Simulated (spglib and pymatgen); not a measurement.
CoP₂ in P2₁/c

```cif
data_Co4P8
_chemical_formula_sum 'Co4 P8'
_space_group_name_H-M_alt 'P21/c'
_space_group_IT_number 14
_space_group_name_Hall '-P 2ybc'
_cell_length_a 5.51439
_cell_length_b 5.51960
_cell_length_c 5.58261
_cell_angle_alpha 90.000
_cell_angle_beta 114.326
_cell_angle_gamma 90.000
loop_
_space_group_symop_operation_xyz
  'x, y, z'
  '-x, -y, -z'
  '-x, y+1/2, -z+1/2'
  'x, -y+1/2, z+1/2'
loop_
_atom_site_label
_atom_site_type_symbol
_atom_site_symmetry_multiplicity
_atom_site_Wyckoff_symbol
_atom_site_fract_x
_atom_site_fract_y
_atom_site_fract_z
_atom_site_occupancy
Co1 Co 4 e 0.27179 0.00188 0.28781 1
P1 P 4 e 0.84202 0.12623 0.13237 1
P2 P 4 e 0.33937 0.37263 0.18177 1
```

Decompose the zone-centre vibrations into irreducible representations and say which are IR or Raman active.

Point group 2/m, 12 atoms in the primitive cell, 36 modes. Γ = 9Ag + 9Bg + 9Au + 9Bu. Acoustic: Au + 2Bu. IR active: 8Au + 7Bu. Raman active: 9Ag + 9Bg. Silent: none. (Labels as in phonopy's character tables, standard setting.)

Coordinates from mp-14285 of the Materials Project (computed, not measured). (spglib and pymatgen; tolerance 0.01 Å.)
